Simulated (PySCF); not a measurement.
C₄H₄Cl₂, SMILES C=C(C(Cl)=C)Cl.

The structure is a stationary point at B3LYP-D3(BJ)/def2-SVP. Other conformers were not sampled.

Calculation: TDA-PBE/def2-SVPD (PySCF).

Vertical excitations. Gas-phase values at a fixed geometry. State labels are in the subgroup C2h.

Problem. List the lowest excited states. (The exact figures need the calculation; the answer reports its results.)

Solution. 
```tsv
state	symmetry	energy (eV)	λ (nm)	f	main pairs
S1	Ag	4.82	257	0.000	HOMO−1→LUMO 90 %
S2	Au	5.00	248	0.000	HOMO−2→LUMO 100 %
S3	Au	5.23	237	0.000	HOMO→LUMO+1 99 %
S4	Bu	5.34	232	0.322	HOMO→LUMO 72 %, HOMO−4→LUMO 19 %
S5	Bg	5.59	222	0.000	HOMO−3→LUMO 100 %
S6	Bg	5.96	208	0.000	HOMO−1→LUMO+1 85 %, HOMO→LUMO+2 15 %
S7	Bg	6.23	199	0.000	HOMO→LUMO+2 85 %, HOMO−1→LUMO+1 14 %
S8	Bu	6.53	190	0.240	HOMO−4→LUMO 75 %
S9	Bu	6.61	188	0.032	HOMO−2→LUMO+1 95 %
S10	Bg	6.67	186	0.000	HOMO→LUMO+4 99 %
T1	Bu	3.05	407	0	HOMO→LUMO 98 %
T2	Ag	4.02	308	0	HOMO−1→LUMO 95 %
T3	Au	4.92	252	0	HOMO−2→LUMO 100 %
T4	Au	5.04	246	0	HOMO→LUMO+1 99 %
```
Triplets are in the Tamm–Dancoff approximation.
